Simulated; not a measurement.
Input for the program: R-r2SCAN/def2-TZVPP on CH2BNO2 (SMILES O=C=NBO), a point of a torsion scan.

Input for the program:
```yaml
crystal:
  periodic: [false, false, false]
  atoms:
    - {symbol: O, position_ang: [2.98608418, -0.12682733, -0.46976241]}
    - {symbol: C, position_ang: [1.84441878, -0.10732025, -0.28994871]}
    - {symbol: N, position_ang: [0.66951841, 0.01226406, -0.16073551]}
    - {symbol: B, position_ang: [-0.65477897, -0.31996384, 0.24683874]}
    - {symbol: O, position_ang: [-1.66960921, 0.48348593, -0.03385039]}
    - {symbol: H, position_ang: [-0.86665106, -1.30819635, 0.83621283]}
    - {symbol: H, position_ang: [-1.46908518, 1.28665904, -0.51754242]}
basis:
  gaussian:
    orbitals: def2-TZVPP
hamiltonian:
  xc: {name: r2SCAN}
scf: {lower_state_search: off}
```

Task: What total energy does the run end on?

Result: -269.4274 hartree.
